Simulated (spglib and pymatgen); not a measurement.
## SiNi3Mo2: one structure

```cif
data_Mo4Ni6Si2
_chemical_formula_sum 'Si2 Ni6 Mo4'
_space_group_name_H-M_alt 'P63/mmc'
_space_group_IT_number 194
_space_group_name_Hall '-P 6c 2c'
_cell_length_a 4.72618
_cell_length_b 4.72618
_cell_length_c 7.46894
_cell_angle_alpha 90.000
_cell_angle_beta 90.000
_cell_angle_gamma 120.000
loop_
_atom_site_label
_atom_site_type_symbol
_atom_site_symmetry_multiplicity
_atom_site_Wyckoff_symbol
_atom_site_fract_x
_atom_site_fract_y
_atom_site_fract_z
_atom_site_occupancy
Si1 Si 2 a 0.00000 0.00000 0.00000 1
Ni1 Ni 6 h 0.33930 0.16965 0.25000 1
Mo1 Mo 4 f 0.33333 0.66667 0.06637 1
```

Problem. Compute the powder pattern for Ag Kα radiation (λ = 0.560885 Å).

Solution. Simulated powder pattern, Ag Kα, λ = 0.560885 Å (kinematic, ideal powder, no thermal factors, no anomalous dispersion; the 30 strongest lines at most, above 1 %, up to 2θ = 30°):

```csv
2θ (°),I/Imax (%),hkl
7.86,8.6,(1 0 -1 0)
8.61,1.8,(0002)
11.67,18,(1 0 -1 2)
13.63,35,(1 1 -2 0)
15.15,100,(1 0 -1 3)
15.75,26,(2 0 -2 0)
16.15,87,(1 1 -2 2)
16.34,94,(2 0 -2 1)
17.28,9.9,(0004)
17.98,4.5,(2 0 -2 2)
19.00,4.7,(1 0 -1 4)
22.07,2.0,(1 1 -2 4)
22.63,7.6,(2 1 -3 2)
23.06,4.9,(1 0 -1 5)
23.46,1.8,(2 0 -2 4)
23.72,7.2,(3 0 -3 0)
24.65,43,(2 1 -3 3)
25.28,22,(3 0 -3 2)
26.04,6.8,(0006)
26.88,35,(2 0 -2 5)
27.23,4.2,(2 1 -3 4)
27.24,2.3,(1 0 -1 6)
27.46,29,(2 2 -4 0)
29.50,1.3,(1 1 -2 6)
29.93,2.1,(3 1 -4 2)
```

Structure: Materials Project mp-1219280, relaxed with DFT. (spglib and pymatgen; tolerance 0.01 Å.)
